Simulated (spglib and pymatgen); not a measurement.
## Na$_{3}$Hg: a form to analyse

The cell below is in an arbitrary setting: basis, origin, orientation and order of atoms are not standard.

```
CELL_PARAMETERS angstrom
     -6.46149    -5.02520     3.25959
     -3.89322     3.27869     4.70103
     -1.93386     6.56592    -1.07493
ATOMIC_POSITIONS crystal
  Hg 0.14306 0.79198 0.05132
  Hg 0.64306 0.62532 0.88465
  Na 0.14306 0.80906 0.54278
  Na 0.64306 0.13386 0.39319
  Na 0.64306 0.60824 0.39319
  Na 0.14306 0.28344 0.06840
  Na 0.14306 0.28344 0.54278
  Na 0.64306 0.13386 0.86758
```

Reduce this cell to its standard setting and name the space group.

Hexagonal, point group 6/mmm, Pearson symbol hP8; the primitive cell holds 8 atoms. Sites, in one of the equivalent choices of origin:

Space group P6₃/mmc (No. 194); a = 6.929 Å, b = 6.929 Å, c = 5.443 Å, α = 90.00°, β = 90.00°, γ = 120.00°

| atom | site | symmetry | x | y | z |
|---|---|---|---|---|---|
| Na | 6h | mm2 | 0.1752 | 0.3504 | 0.2500 |
| Hg | 2d | -6m2 | 0.6667 | 0.3333 | 0.2500 |

The structure is the DFT-relaxed one (GGA, GGA+U or r2SCAN) of Materials Project entry mp-1186058. Analysis: spglib and pymatgen, 0.01 Å.
